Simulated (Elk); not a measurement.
# Polar Kerr effect of MnZn3, part 2 of 2

How strongly does MnZn3 turn reflected light?

Elk 11.2.3 (patched build); PBE; all-electron APW+lo, Dirac cores, scalar-relativistic bands with second-variational spin-orbit coupling.

So far. Step 2 (Self-consistent run): After 21 cycles the largest moment stands at 3.17 μB.

## 5. Optics with a broadening of 0.11 eV

The broadening stands for the lifetime of the excited states; it lowers and widens the peaks.

Contents of elk.in:

```
tasks
  121
  122

xctype
  20

rgkmax
  7.0

nempty
  14

swidth
  0.004

reducebf
  0.5

epsengy
  1e-05

maxscl
  100

lmaxi
  3

spinpol
  .true.

spinorb
  .true.

cmagz
  .true.

intraband
  .true.

sppath
  './'

avec
  7.29434284106 0.00000000000 0.00000000000
  0.00000000000 7.29434284106 0.00000000000
  0.00000000000 0.00000000000 7.29434284106

atoms
  2
  'Mn.in'
  1
  0.0000000000 0.0000000000 0.0000000000   0.000000 0.000000 -0.000105
  'Zn.in'
  3
  0.0000000000 0.5000000000 0.5000000000   0.000000 0.000000 0.000000
  0.5000000000 0.0000000000 0.5000000000   0.000000 0.000000 0.000000
  0.5000000000 0.5000000000 0.0000000000   0.000000 0.000000 0.000000

ngridk
  10 10 10

wplot
  240 100 0
  0.00000 0.30000

optcomp
  1 1
  1 2
  3 3
```

Launch:

```console
OMP_NUM_THREADS=4 elk
```

Numbers of over 12 decimals in the logs are rounded to 6 here.

The log of the run:

```text
┌─────────────────────────────────┐
│ Elk code version 11.2.3 started │
└─────────────────────────────────┘

Info(readinput): the functional depends on the density's gradient
 muffin-tin radial points multiplied by    2.00000
 (not where nrmtscf is given)

┌────────────────────┐
│ Current task : 121 │
└────────────────────┘

Info(dielectric):
 dielectric tensor written to EPSILON_ij.OUT
 optical conductivity written to SIGMA_ij.OUT
 plasma frequency written to PLASMA_ij.OUT
 for components
  i = 1, j = 1
  i = 1, j = 2
  i = 3, j = 3

┌────────────────────┐
│ Current task : 122 │
└────────────────────┘

Warning(chksvso): spin-orbit splittings by the second variation are low [figures from our tests cut]: local-orbitals by j (lorbdm 7 and 8, zora) mend levels alone

Info(dielectric):
 dielectric tensor written to EPSILON_ij.OUT
 optical conductivity written to SIGMA_ij.OUT
 plasma frequency written to PLASMA_ij.OUT
 for components
  i = 1, j = 1
  i = 1, j = 2

Info(moke):
 complex Kerr angle in degrees written to KERR.OUT

┌──────────────────┐
│ Elk code stopped │
└──────────────────┘
```

Run time: 70 s. Hardware: 4 threads of Arm Neoverse V2, shared host; peak memory 0.04 GiB; 4.6 min of CPU time.

Intraband term included. The polar Kerr angle by photon energy; values in degrees:

| photon energy (eV) | rotation | ellipticity |
| --- | --- | --- |
| 0.00 | 0 | 0 |
| 0.25 | -0.00103 | -0.00696 |
| 0.50 | -0.0108 | -0.00976 |
| 0.75 | -0.0401 | -0.0282 |
| 1.00 | -0.0780 | -0.0903 |
| 1.25 | -0.0456 | -0.274 |
| 1.50 | 0.0772 | -0.342 |
| 1.75 | 0.454 | -0.336 |
| 2.00 | 0.395 | -0.0294 |
| 2.25 | 0.460 | 0.110 |
| 2.50 | 0.224 | 0.319 |
| 2.75 | 0.0519 | 0.324 |
| 3.00 | -0.0443 | 0.188 |
| 3.25 | 0.0191 | 0.107 |
| 3.50 | -0.0186 | 0.0935 |
| 3.75 | 0.0281 | -0.0170 |
| 4.00 | 0.0994 | 0.0888 |
| 4.25 | 0.00483 | 0.00728 |
| 4.50 | 0.0206 | 0.0678 |
| 4.75 | 0.0382 | 0.0724 |
| 5.00 | -0.0527 | -0.0231 |
| 5.25 | 0.0705 | -0.0290 |
| 5.50 | 0.0318 | -0.0126 |
| 5.75 | 0.0977 | -0.00962 |
| 6.00 | 0.0409 | 0.0410 |
| 6.25 | 0.0495 | 0.0386 |
| 6.50 | 0.0617 | -0.0455 |
| 6.75 | 0.126 | 0.0678 |
| 7.00 | 0.107 | 0.0494 |
| 7.25 | 0.0723 | 0.0591 |
| 7.50 | 0.00403 | -0.0114 |
| 7.75 | 0.142 | -0.0558 |
| 8.00 | 0.370 | 0.133 |

## 6. A faulty input

A slip in the input shows what the program catches and what it lets pass.

Contents of elk.in:

```
tasks
  0

xctype
  20

rgkmax
  7.0

nempty
  14

swidth
  0.002

reducebf
  0.5

epsengy
  1e-05

maxscl
  5

lmaxi
  3

spinpol
  .true.

spinorb
  .true.

cmagz
  .true.

sppath
  './'

avec
  7.29434284106 0.00000000000 0.00000000000
  0.00000000000 7.29434284106 0.00000000000
  0.00000000000 0.00000000000 7.29434284106

atoms
  2
  'Mn.in'
  1
  0.0000000000 0.0000000000 0.0000000000   0.000000 0.000000 -0.105000
  'Zn.in'
  3
  0.0000000000 0.5000000000 0.5000000000   0.000000 0.000000 0.000000
  0.5000000000 0.0000000000 0.5000000000   0.000000 0.000000 0.000000
  0.5000000000 0.5000000000 0.0000000000   0.000000 0.000000 0.000000

ngridk
  6 6 6
```

Launch:

```console
OMP_NUM_THREADS=4 elk
```

The log of the run:

```text
Warning(chksvso): spin-orbit splittings by the second variation are low [figures from our tests cut]: local-orbitals by j (lorbdm 7 and 8, zora) mend levels alone
Warning(gndstate): failed to reach self-consistency after 5 loops

--- INFO.OUT ---
┌─────────────────────────┐
│ Elk code version 11.2.3 │
└─────────────────────────┘

All units are atomic (Hartree, Bohr, etc.)

┌─────────────────────────────────────────────────┐
│ Ground-state run starting from atomic densities │
└─────────────────────────────────────────────────┘

Lattice vectors :
   7.294342841       0.000000000       0.000000000
   0.000000000       7.294342841       0.000000000
   0.000000000       0.000000000       7.294342841

Species : 1 (Mn)
 muffin-tin radius :    2.400000000
 atomic positions (lattice), magnetic fields (Cartesian) :
  1 :   0.00000000  0.00000000  0.00000000    0.00000000  0.00000000 -0.10500000

Species : 2 (Zn)
 muffin-tin radius :    2.400000000
 atomic positions (lattice), magnetic fields (Cartesian) :
  1 :   0.00000000  0.50000000  0.50000000    0.00000000  0.00000000  0.00000000
  2 :   0.50000000  0.00000000  0.50000000    0.00000000  0.00000000  0.00000000
  3 :   0.50000000  0.50000000  0.00000000    0.00000000  0.00000000  0.00000000

Total number of atoms per unit cell :    4
Total muffin-tin volume :    231.6233432
 ratio of muffin-tin to unit cell volume :   0.5967931239

Spin treatment :
 spin-polarised
 spin-orbit coupling
 global magnetic field (Cartesian) :    0.000000000       0.000000000       0.000000000
 collinear magnetisation in z-direction

Number of Bravais lattice symmetries :   48
Number of crystal symmetries         :    8
Crystal has inversion symmetry
Real symmetric eigensolver will be used

k-point grid :      6     6     6
k-point offset :    0.000000000       0.000000000       0.000000000
k-point set is reduced with full crystal symmetry group
Total number of k-points :       44

Muffin-tin radius times maximum |G+k| :    7.000000000
 using average radius
Maximum |G+k| for APW functions       :    2.916666667
Maximum (1/2)|G+k|²                   :    4.253472222
Maximum |G| for potential and density :    12.00000000
Constant for pseudocharge density :    7
 order of it for each species :   14  14
 order of it for pair densities of each species (exact exchange by exxq0 0: 14) :   10  10
Radial integration step length :    1

G-vector grid sizes :     28    28    28
Number of G-vectors :    11363

Maximum angular momentum used for
 APW functions            :    8
 outer part of muffin-tin :    6

Number of empty states         :     56
Total number of valence states :    182
Total number of core states    :     46

Third-order local-orbitals added for an l without core states : T
Total number of local-orbitals :     89

Exchange-correlation functional :     20     0     0
 Perdew-Burke-Ernzerhof, Phys. Rev. Lett. 77, 3865 (1996)
 gradient requirement :    1
 generalised gradient approximation (GGA)

Smearing type :    3
 Fermi-Dirac
Smearing width :   0.2000000000E-02
Effective electronic temperature (K) :    631.5500496

Mixing type :    3
 Broyden mixing, J. Phys. A: Math. Gen. 17, L317 (1984)

Kohn-Sham potential initialised from atomic data

┌──────────────────────────────┐
│ Self-consistent loop started │
└──────────────────────────────┘

[... earlier loops left out ...]

┌─────────────────┐
│ Loop number : 5 │
└─────────────────┘

Reached self-consistent loops maximum

Energies :
 Fermi                       :     0.192397
 sum of occupied eigenvalues :     -3760.9218362549
 electron kinetic            :      6658.1282927678
 core electron kinetic       :      5899.7787829571
 Coulomb                     :     -12940.483823961
 Coulomb potential           :     -10070.343373201
 nuclear-nuclear             :     -1041.9703083270
 electron-nuclear            :     -13760.940438449
 Hartree                     :      1862.4269228153
 Madelung                    :     -7905.3121373600
 xc potential                :     -348.56399828200
 xc effective B-field        :    -0.135873
 external B-field            :      0.000000
 exchange                    :     -261.99864260681
 correlation                 :     -5.504855
 electron entropic           :    -0.12236991317017E-02
 total energy                :     -6549.8602525366
 (external B-field energy excluded from total)

Density of states at Fermi energy :    96.67904408
 (states/Hartree/unit cell)

Estimated indirect band gap :   0.4184549016E-03
 from k-point 11 to k-point 36
Estimated direct band gap   :   0.1840330575E-02
 at k-point 39

Charges :
 core                        :    46.00000000
 valence                     :    69.00000000
 interstitial                :    4.124275705
 muffin-tins (core leakage)
  species : 1 (Mn)
   atom 1                    :    24.31243473     ( -0.2246774269E-06)
  species : 2 (Zn)
   atom 1                    :    28.85442034     (  0.8180610465E-04)
   atom 2                    :    28.85442034     (  0.8180610465E-04)
   atom 3                    :    28.85444890     (  0.8180421590E-04)
 total in muffin-tins        :    110.8757243
 total calculated charge     :    114.9993349
 total charge                :    115.0000000
[...]
Moments :
 interstitial                :  -0.5241355300E-02
 muffin-tins
  species : 1 (Mn)
   atom 1                    :    2.707001958
  species : 2 (Zn)
   atom 1                    :  -0.5048806681E-01
   atom 2                    :  -0.5048806681E-01
   atom 3                    :  -0.5064912199E-01
 total in muffin-tins        :    2.555376702
 total moment                :    2.550135347

┌──────────────────────────────┐
│ Self-consistent loop stopped │
└──────────────────────────────┘

Wrote STATE.OUT
```

The job ended after 91 s (4 threads; peak memory 0.36 GiB).

The run stopped without converging, so none of its numbers is a property of the system.

The fault put into the input: too few SCF loops.

The limit on cycles came before convergence; raising it mends this.

## 7. The strongest peak

The largest local extreme of the rotation above 0.5 eV, for majority spin along +z:

| broadening (eV) | energy (eV) | rotation (°) | ellipticity (°) | rotation at 1.96 eV (°) |
| --- | --- | --- | --- | --- |
| 0.30 | 2.11 | 0.330 | 0.006 | 0.324 |
| 0.11 | 1.84 | 0.537 | -0.134 | 0.406 |

## 8. Results

| Property | Result |
| --- | --- |
| net spin moment | 2.94 μB a cell |
| strongest peak above 0.5 eV | 0.33° at 2.1 eV |
| rotation at 1.96 eV | 0.32° |

What this shows: Above 0.5 eV the rotation peaks at 2.11 eV, with 0.33° for majority spin along +z at a broadening of 0.30 eV. The run's majority spin points along +z; the magnetisation points the other way, and the angle changes sign with it. The intraband term is included. These are independent-particle spectra on a 10×10×10 mesh, not shown converged.

[Logs and program files are shortened in this print: banners, set-up blocks, solver, clock and traceback lines can be left out without a mark of their own.]

[Logs are printed without paths, hosts, clocks, repeated set-up lines and the standing remarks that a program may print on its own settings, such as how far it seeks lower states.]

[Hosts, paths, dates, database ids (printed as entryN), source tags and the programs' standing remarks are cut or masked in the printed files.]

[Where a cell is said to come from a database of computed structures, the database is the Materials Project.]
